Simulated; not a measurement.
A working input for LaSb (P1, 2 atoms in the cell) (DFT, PBE, plane waves, default PAW files):

Input for the program:
```yaml
# LaSb
crystal:
  lattice:
    - [3.932909, 0.000000, 0.000000]
    - [0.000000, 3.932909, 0.000000]
    - [0.000000, 0.000000, 3.932909]
  atoms:
    - { symbol: La, position: [-0.010554, -0.008849, -0.001124] }
    - { symbol: Sb, position: [0.510554, 0.508849, 0.501124] }
basis:
  ecutwfc: 420.0
kpoints:
  mp_grid: { grid: [4, 4, 4] }
hamiltonian:
  xc: pbe
  pseudopotentials: { kind: paw }
scf:
  occupations: { method: cold, width: 0.272 }
output:
  forces: true
  eigenvalues: true
  stress: true
```

The run converged in 7 iterations: free energy E − TS (on the zero of these files) -12736.5775 eV; Fermi level (on the code's own zero) 11.70 eV; pressure 1.35 GPa; largest force (vector length) 0.217 eV/Å. Each of these slips is then made, one at a time:

(1)
```diff
-  occupations: { method: cold, width: 0.272 }
+  occupations: { method: fixed }
```

(2)
```diff
-    - [3.932909, 0.000000, 0.000000]
-    - [0.000000, 3.932909, 0.000000]
-    - [0.000000, 0.000000, 3.932909]
+    - [2.081206, 0.000000, 0.000000]
+    - [0.000000, 2.081206, 0.000000]
+    - [0.000000, 0.000000, 2.081206]
```

(3)
```diff
-kpoints:
-  mp_grid: { grid: [4, 4, 4] }
```

### Question
What happens in each case?

### Answer

(1) Fixed (insulator-type) occupations in a metal. The run converged in 6 iterations without an error; against the sound input the free energy rises by 6.2 meV/atom, the pressure goes from 1.35 to 1.62 GPa and the largest force goes from 0.217 to 0.062 eV/Å. The full log also holds (shortened here): “WARN: iter 1: σ=0 fill of 13 bands saw a band overlap (occupied 11.9900 eV > unoccupied 11.5603 eV) — on an unconverged iterate often a transient of an (band_overlap_at_count)”.

(2) Cell lengths in the wrong unit (bohr against Å). The run converged in 9 iterations without an error; against the sound input the free energy rises by 83.4 eV/atom, the pressure goes from 1.35 to 5814 GPa and the largest force goes from 0.217 to 25.61 eV/Å.

(3) No k-points given. The program stopped before any SCF iteration, with the message: Error: YAML parse error: missing field `kpoints`.

The starting cell was generated: these elements placed on a structure prototype, without a prior relaxation; it need not be a known phase or ordering of this composition. Its atoms were displaced at random. The program's pressure includes its estimate of the finite-basis (Pulay) stress. Without a gap this mesh is coarse (it stands for a supercell whose shortest vector is 16 Å).

Left out of this page: 3 runs of the series outside the window shown, repeating another row's setting, or not comparable; 1 run of the series stopped by limits of time or memory.
